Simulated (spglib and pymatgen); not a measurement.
```cif
data_CNd2Re2Si2
_chemical_formula_sum 'Nd2 Si2 Re2 C1'
_space_group_name_H-M_alt 'P 1'
_space_group_IT_number 1
_cell_length_a 5.94181
_cell_length_b 5.94181
_cell_length_c 7.18258
_cell_angle_alpha 125.291
_cell_angle_beta 125.291
_cell_angle_gamma 40.079
loop_
_space_group_symop_operation_xyz
  'x, y, z'
loop_
_atom_site_label
_atom_site_type_symbol
_atom_site_fract_x
_atom_site_fract_y
_atom_site_fract_z
_atom_site_occupancy
Nd1 Nd 0.42839 0.42839 0.69661 1
Nd2 Nd 0.57161 0.57161 0.30339 1
Si1 Si 0.85063 0.85063 0.30220 1
Si2 Si 0.14937 0.14937 0.69780 1
Re1 Re 0.79598 0.79598 0.91271 1
Re2 Re 0.20402 0.20402 0.08729 1
C1 C 0.00000 0.00000 0.00000 1
```

Problem. Determine the space group and list the independent atoms.

Solution. Monoclinic, point group 2/m, Pearson symbol mS14; the primitive cell holds 7 atoms. Sites, in one of the equivalent choices of origin:

Space group C2/m (No. 12); a = 11.164 Å, b = 4.072 Å, c = 7.183 Å, α = 90.00°, β = 127.95°, γ = 90.00°

```csv
atom,site,symmetry,x,y,z
Nd,4i,m,0.0716,0.5000,0.3034
Si,4i,m,0.1494,0.0000,0.6978
Re,4i,m,0.2040,0.0000,0.0873
C,2a,2/m,0.0000,0.0000,0.0000
```

Coordinates from mp-1025210 of the Materials Project (computed, not measured). Worked out with spglib and pymatgen to 0.01 Å.
